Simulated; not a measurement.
Band structure of a (001) slab of TaN (cut from a parent of space group no. 225; 8 atoms in the cell).

```
CELL_PARAMETERS angstrom
      3.19171     0.00000     0.00000
     -3.19171     3.19171     0.00000
      0.00000     0.00000    22.63390
ATOMIC_POSITIONS crystal
  N  0.00000 0.00000 0.45115
  N  0.00000 0.50000 0.35345
  N  0.00000 0.00000 0.64655
  N  0.00000 0.50000 0.54885
  Ta 0.00000 0.50000 0.45115
  Ta 0.00000 0.00000 0.35345
  Ta 0.00000 0.50000 0.64655
  Ta 0.00000 0.00000 0.54885
```

Level of theory: PBE, PAW files (plane waves).

Settings: kpoints.mp_grid.grid = 12 12 1; hamiltonian.xc = pbe; hamiltonian.pseudopotentials = {kind: paw} (an earlier, softer set of the program's PAW files); scf.occupations.method = methfessel_paxton; scf.occupations.width = 0.272 eV; kpoints.band_path.path = [[0.5, 0.0, 0.0], [0.0, 0.0, 0.0], [0.0, 0.5, 0.0], [0.5, 0.0, 0.0]]; kpoints.band_path.npoints = 16.

The starting cell comes from a database of computed structures (which also holds hypothetical and non-ambient phases and stackings), without a prior relaxation at this level. The slab is cut from that crystal, and its faces are unrelaxed. Its lattice was rescaled in the plane by a random factor within 2.5 % of one. Spin-orbit coupling is off. Spin polarisation is off.

Levels in eV from the Fermi level, bands 33 to 40:
```csv
point,33,34,35,36,37,38,39,40
M,-3.29,-3.29,-1.48,-1.48,0.69,0.69,1.76,1.76
Γ,-3.30,-3.30,-2.80,-1.99,-0.94,-0.94,-0.66,0.23
X,0.22,0.22,0.84,0.84,1.46,1.46,1.57,1.57
```

Bands cross the Fermi level along this path, so the cell is metallic at this level.

Keys are those of the program.
